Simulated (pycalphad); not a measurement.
Source of the numbers: pycalphad with the COST 507 light-alloy database (1999); pressure 1 atm. No gas phase is included, though pure Mg would boil below 1650 K. The data set is of 1999 and partly superseded. The system is extrapolated from its subsystems; higher-order compounds may be missing. Diffusion is slow at the low end, where real alloys seldom reach equilibrium.

**Question.** How does the equilibrium phase assembly of Al-5.256Cu-0.9536Cr-4.659Mg (wt.%) change on cooling from 1650 K to 350 K?

**Answer.** 
```tsv
T (K)	phases above	phases below
1046.6	LIQUID	AL11CR2 + LIQUID
981.1	AL11CR2 + LIQUID	AL11CR2 + AL13CR2 + LIQUID
980.8	AL11CR2 + AL13CR2 + LIQUID	AL13CR2 + LIQUID
895.4	AL13CR2 + LIQUID	AL13CR2 + FCC_A1 + LIQUID
781.4	AL13CR2 + FCC_A1 + LIQUID	AL13CR2 + FCC_A1 + SPHASE
575.7	AL13CR2 + FCC_A1 + SPHASE	AL13CR2 + FCC_A1 + SPHASE + TAU
```
Changes were sought between steps of 50 K, so a narrower field can be missed.

Database names, with the compositions (at.%) that they take in these runs: AL11CR2: Al 85 Cr 15; AL13CR2: Al 87 Cr 13; SPHASE: Al 50 Cu 25 Mg 25; TAU: Al 49-51 Mg 39 Cu 10. FCC_A1 is fcc.
